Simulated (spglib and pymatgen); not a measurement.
```yaml
crystal:
  lattice:
    - [4.88821, -2.82096, 0.00000]
    - [4.88821, 2.82096, 0.00000]
    - [-3.31205, 0.00000, 4.64593]
  atoms:
    - { symbol: Sr, position: [0.25101, 0.25101, 0.25450] }
    - { symbol: Sr, position: [0.74899, 0.74899, 0.74550] }
    - { symbol: Sc, position: [0.50000, 0.50000, 0.00000] }
    - { symbol: Ir, position: [0.00000, 0.00000, 0.50000] }
    - { symbol: O, position: [0.24288, 0.24288, 0.79970] }
    - { symbol: O, position: [0.75712, 0.75712, 0.20030] }
    - { symbol: O, position: [0.21418, 0.72586, 0.71296] }
    - { symbol: O, position: [0.78582, 0.27414, 0.28704] }
    - { symbol: O, position: [0.27414, 0.78582, 0.28704] }
    - { symbol: O, position: [0.72586, 0.21418, 0.71296] }
```

Problem. Give it as an XYZ file.

Solution. 
```xyz
10
Lattice="4.8882 -2.8210 0.0000 4.8882 2.8210 0.0000 -3.3121 0.0000 4.6459" Properties=species:S:1:pos:R:3 pbc="T T T"
Sr     1.6111     0.0000     1.1824
Sr     4.8533     0.0000     3.4635
Sc     4.8882     0.0000     0.0000
Ir    -1.6560     0.0000     2.3230
O     -0.2741     0.0000     3.7153
O      6.7385     0.0000     0.9306
O      2.2338     1.4434     3.3124
O      4.2306    -1.4434     1.3336
O      4.2306     1.4434     1.3336
O      2.2338    -1.4434     3.3124
```

Coordinates from mp-10301 of the Materials Project (computed, not measured). (spglib and pymatgen; tolerance 0.01 Å.)
